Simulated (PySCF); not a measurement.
Gas-phase reaction: SnH₂F₂ → SnH₂ + F₂

Computed with PySCF and rigid-rotor harmonic-oscillator thermochemistry at 1 bar. † marks an energy on the PBE0/def2-TZVP geometry and frequencies; other levels use their own. MP2 freezes the core. All species are closed-shell singlets. B3LYP is the form with VWN-RPA correlation. Sn: scalar-relativistic def2 core potential, no spin-orbit coupling. SnH₂F₂, SnH₂: computed as isolated molecules; such fragments, hydroxides, amides, oligomers or adducts are transient or little studied in the gas. MP2 isn't extrapolated to the basis-set limit; its ΔH°(298 K) is 731.6 kJ in def2-SVP and 745.1 kJ in def2-TZVPP. The harmonic model lacks anharmonicity and excited electronic states, which grow with temperature; levels with a mode under 35 cm⁻¹ are left out.

```csv
level,"ΔE electronic, kJ","ΔH°(298 K), kJ","ΔS°(298 K), J/K","ΔG°(1200 K), kJ"
B3LYP/def2-TZVP†,699,690,139,528
BLYP/def2-TZVP†,669,660,139,498
HF/def2-TZVP†,758,748,139,586
MP2/def2-SVP†,741,732,139,570
MP2/def2-TZVPP†,754,745,139,583
PBE0/def2-SVP†,680,670,139,508
PBE0/def2-TZVP,714,705,139,543
r2SCAN/def2-TZVP†,730,720,139,559
LDA/def2-TZVP†,728,719,139,557
ωB97M-V/def2-TZVP†,723,713,139,552
ωB97X-V/def2-TZVP†,733,724,139,562
```
ΔH° is lowest at BLYP/def2-TZVP† and highest at HF/def2-TZVP†. No reference value is set beside these.
